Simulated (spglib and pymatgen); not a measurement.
TeSeO₄: one structure

```yaml
crystal:
  lattice:
    - [-3.37120, 6.25894, 2.20882]
    - [3.37120, -6.25894, 2.20882]
    - [3.37120, 6.25894, -2.20882]
  atoms:
    - { symbol: Te, position: [0.86255, 0.75112, 0.61143] }
    - { symbol: Te, position: [0.13969, 0.25112, 0.38857] }
    - { symbol: Se, position: [0.39016, 0.01141, 0.87875] }
    - { symbol: Se, position: [0.13266, 0.51141, 0.12125] }
    - { symbol: O, position: [0.18870, 0.14130, 0.54740] }
    - { symbol: O, position: [0.59390, 0.64130, 0.45260] }
    - { symbol: O, position: [0.85412, 0.05884, 0.92096] }
    - { symbol: O, position: [0.13788, 0.93316, 0.07904] }
    - { symbol: O, position: [0.85412, 0.43316, 0.29528] }
    - { symbol: O, position: [0.13788, 0.55884, 0.70472] }
    - { symbol: O, position: [0.32711, 0.08138, 0.74573] }
    - { symbol: O, position: [0.33565, 0.58138, 0.25427] }
```

Q: Compute the reciprocal basis b1, b2, b3 (a_i·b_j = 2π δ_ij).

A: rows in 1/Å:
```
0.0000  0.5019  1.4223
0.9319  0.0000  1.4223
0.9319  0.5019  0.0000
```

Zone volume 1.331 Å⁻³.

Q: Reduce the Γ-centred 9×9×9 Monkhorst–Pack mesh by symmetry and time reversal: how many points are left?

A: 125 of 729.

Q: Give a standard band path and its points in this reciprocal basis.

A: This is not unique; one that fits is the path of Hinuma et al. (seekpath, lattice type oI3): Γ–X, X–F_0, Σ_0–Γ, Γ–Λ_0, G_0–X, Γ–R, R–W, W–S, S–Γ, Γ–T, T–W.

```csv
point,k1,k2,k3
Γ,0.0000,0.0000,0.0000
X,0.5000,-0.5000,0.5000
F_0,0.3225,-0.3225,0.6775
Σ_0,-0.3225,0.3225,0.3225
Λ_0,0.2811,0.2811,-0.2811
G_0,0.7189,-0.2811,0.2811
R,0.0000,0.5000,0.0000
W,0.2500,0.2500,0.2500
S,0.5000,0.0000,0.0000
T,0.0000,0.0000,0.5000
```

Coordinates from mp-1539101 of the Materials Project (computed, not measured). Analysis: spglib and pymatgen, 0.01 Å.
